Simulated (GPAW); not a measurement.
## A self-consistent single point of VB4Os (P1, 6 atoms in the cell) with GPAW

Method: LDA (Perdew-Wang 92), GPAW PAW datasets LDA (gpaw-data 1.0.1) (plane waves; GPAW).

Input:

```python
from ase import Atoms
from ase.units import GPa
from gpaw import GPAW, PW, FermiDirac

atoms = Atoms(['V', 'B', 'B', 'B', 'B', 'Os'],
              cell=[[2.877490, 0.000000, 0.000000],
                    [-1.438745, 2.491979, 0.000000],
                    [0.000000, 0.000000, 7.453710]],
              scaled_positions=[[0.015047, 0.018350, 0.003100],
                                [0.018122, 0.033169, 0.709495],
                                [0.021343, 0.010628, 0.283533],
                                [0.283772, 0.606104, 0.790743],
                                [0.309922, 0.652023, 0.202554],
                                [0.351793, 0.679727, 0.510574]],
              pbc=True)

calc = GPAW(mode=PW(950),
            xc='LDA',
            kpts={'size': (8, 8, 3), 'gamma': True},
            occupations=FermiDirac(0.05),
            nbands=-10,
            convergence={'density': 1e-05, 'energy': 1e-05},
            symmetry={'symmorphic': False, 'tolerance': 0.0005},
            maxiter=100)

atoms.calc = calc

energy = atoms.get_potential_energy()
print('Energy (eV):', round(energy, 6))
forces = atoms.get_forces()
print('Forces (eV/Ang):')
print(forces.round(5))
stress = atoms.get_stress()
print('Stress (GPa, Voigt):', (stress / GPa).round(4))
```

Log, with long lists cut:

```
Input parameters:
  convergence: {density: 1e-05,
                energy: 1e-05}
  kpts: {gamma: True,
         size: (8, 8, 3)}
  maxiter: 100
  mode: {ecut: 950.0,
         name: pw}
  nbands: -10
  occupations: {fixmagmom: False,
                name: fermi-dirac,
                width: 0.05}
  symmetry: {symmorphic: False,
             tolerance: 0.0005}

species:
  V:
    name: Vanadium
    Z: 23.0
    valence: 13
    core: 10
    charge: 0.0
    file: V.LDA.gz

    # Using partial waves for V as LCAO basis

  B:
    name: Boron
    Z: 5.0
    valence: 3
    core: 2
    charge: 0.0
    file: B.LDA.gz

    # Using partial waves for B as LCAO basis

  Os:
    name: Osmium
    Z: 76.0
    valence: 14
    core: 62
    charge: 0.0
    file: Os.LDA.gz

    # Using partial waves for Os as LCAO basis

Reference energy: -497075.210421  # eV

Spin-paired calculation

Convergence criteria:
 Maximum [total energy] change in last 3 cyles: 1e-05 eV / valence electron
 Maximum integral of absolute [dens]ity change: 1e-05 electrons / valence electron
 Maximum integral of absolute [eigenst]ate change: 4e-08 eV^2 / valence electron
 Maximum number of scf [iter]ations: 100

Symmetries present (total): 1
Symmetries with fractional translations: 0
192 k-points: 8 x 8 x 3 Monkhorst-Pack grid + [1/16,1/16,0.000000]
98 k-points in the irreducible part of the Brillouin zone
       k-points in crystal coordinates                weights
   0:     0.00000000    0.00000000    0.00000000          1/192
   1:     0.00000000    0.00000000    0.33333333          2/192
   2:     0.00000000    0.12500000   -0.33333333          2/192
   [... 7 lines left out ...]
          ...
  97:     0.50000000    0.50000000    0.33333333          2/192

Wave functions: Plane wave expansion
  Cutoff energy: 950.000 eV
  Number of coefficients (min, max): 3537, 3575
  Pulay-stress correction: 0.000000 eV/Ang^3 (de/decut=0.000000)

Occupation numbers: Fermi-Dirac:
  width: 0.0500  # eV

Eigensolver

Densities:
  Coarse grid: 21*21*54 grid
  Fine grid: 42*42*108 grid
  Total Charge: 0.000000

Density mixing:
  Method: separate
  Backend: pulay
  Linear mixing parameter: 0.05
  old densities: 5
  Damping of long wavelength oscillations: 50

Hamiltonian:
  XC and Coulomb potentials evaluated on a 42*42*108 grid
  External potential:
    NoExternalPotential

Number of atoms: 6
Number of atomic orbitals: 41
Number of bands in calculation: 29
Number of valence electrons: 39
Bands to converge: occupied

Density initialized from atomic densities
  29 bands from LCAO basis set

Atomic positions and initial magnetic moments

Positions:
   0 V      0.016897    0.045728    0.023107    ( 0.0000,  0.0000,  0.0000)
   1 B      0.004424    0.082656    5.288370    ( 0.0000,  0.0000,  0.0000)
   2 B      0.046123    0.026485    2.113373    ( 0.0000,  0.0000,  0.0000)
   3 B     -0.055478    1.510398    5.893969    ( 0.0000,  0.0000,  0.0000)
   4 B     -0.046297    1.624828    1.509779    ( 0.0000,  0.0000,  0.0000)
   5 Os     0.034327    1.693865    3.805671    ( 0.0000,  0.0000,  0.0000)

Unit cell:
           periodic     x           y           z      points  spacing
  1. axis:    yes    2.877490    0.000000    0.000000    21     0.1187
  2. axis:    yes   -1.438745    2.491979    0.000000    21     0.1187
  3. axis:    yes    0.000000    0.000000    7.453710    54     0.1380

  Lengths:   2.877490   2.877490   7.453710
  Angles:   90.000000  90.000000 120.000004

Effective grid spacing dv^(1/3) = 0.1309

     iter     time        total  log10-change:
                         energy   eigst   dens
iter:   1 --:--:--   -58.801258
iter:   2 --:--:--   -56.276292   -0.65  -0.97
iter:   3 --:--:--   -54.101264   -0.86  -1.07
iter:   4 --:--:--   -53.655394   -0.96  -1.26
iter:   5 --:--:--   -53.560093   -2.06  -1.44
iter:   6 --:--:--   -53.528959   -1.52  -1.48
iter:   7 --:--:--   -53.387057   -2.48  -1.71
iter:   8 --:--:--   -53.388971   -2.49  -2.04
iter:   9 --:--:--   -53.376015   -3.03  -2.16
iter:  10 --:--:--   -53.377403   -3.35  -2.34
iter:  11 --:--:--   -53.375906   -3.73  -2.60
iter:  12 --:--:--   -53.375863   -4.38  -2.70
iter:  13 --:--:--   -53.375795c  -3.99  -2.76
iter:  14 --:--:--   -53.375753c  -4.75  -2.91
iter:  15 --:--:--   -53.375663c  -4.80  -2.99
iter:  16 --:--:--   -53.375554c  -4.96  -3.25
iter:  17 --:--:--   -53.375521c  -5.73  -3.45
iter:  18 --:--:--   -53.375520c  -6.45  -3.64
iter:  19 --:--:--   -53.375520c  -6.40  -3.69
iter:  20 --:--:--   -53.375517c  -6.59  -3.74
iter:  21 --:--:--   -53.375512c  -6.45  -3.85
iter:  22 --:--:--   -53.375512c  -6.87  -4.07
iter:  23 --:--:--   -53.375511c  -7.68c -4.35
iter:  24 --:--:--   -53.375512c  -7.77c -4.47
iter:  25 --:--:--   -53.375512c  -8.05c -4.68
iter:  26 --:--:--   -53.375511c  -8.40c -4.77
iter:  27 --:--:--   -53.375511c  -8.73c -4.87
iter:  28 --:--:--   -53.375511c  -8.64c -4.95
iter:  29 --:--:--   -53.375511c  -9.46c -5.08c

Converged after 29 iterations.

Dipole moment: (-6.250008, 0.725083, -0.828188) |e|*Ang

Energy contributions relative to reference atoms: (reference = -497075.210421)

Kinetic:        +27.292140
Potential:      -24.441291
External:        +0.000000
XC:             -56.114138
Entropy (-ST):   -0.021379
Local:           -0.101533
SIC:             +0.000000
--------------------------
Free energy:    -53.386201
Extrapolated:   -53.375511

Showing only first 2 kpts
 Kpt  Band  Eigenvalues  Occupancy
  0    17     10.70792    1.99633
  0    18     10.85844    1.92813
  0    19     11.39543    0.00116
  0    20     12.00974    0.00000

  1    17     10.56259    1.99980
  1    18     10.96369    1.53146
  1    19     11.22080    0.03750
  1    20     11.80259    0.00000

Fermi level: 11.02291

No gap
No difference between direct/indirect transitions
Energy (eV): -53.375511

Forces in eV/Ang:
  0 V    -0.13432   -0.68445   -0.38339
  1 B     0.16159   -3.45745   -1.06231
  2 B    -0.56260   -0.38546    1.19013
  3 B     0.20544    3.92740    2.07020
  4 B     0.78173    0.85231    0.26884
  5 Os   -0.45212   -0.25272   -2.08317

Stress tensor:
     0.100483     0.015546     0.001641
     0.015546    -0.005391    -0.026440
     0.001641    -0.026440     0.050606
Stress (GPa, Voigt): [16.0991 -0.8638  8.108  -4.2361  0.2629  2.4908]
```

The run converged in 29 iterations. GPAW prints stress with tension positive.

At such cutoffs GPAW's stress carries a finite-basis (Pulay) error, which enters relaxed cells too; its log prints stress with tension positive.

The starting cell comes from a database of computed structures (which also holds hypothetical and non-ambient phases and stackings), without a prior relaxation at this level. Its atoms were displaced at random from the sites of space group no. 187. Spin-orbit coupling is off. Spin polarisation is off. Forces in this geometry exceed 1 eV/Å.

Cost on one core of a shared machine: roughly 9 min.
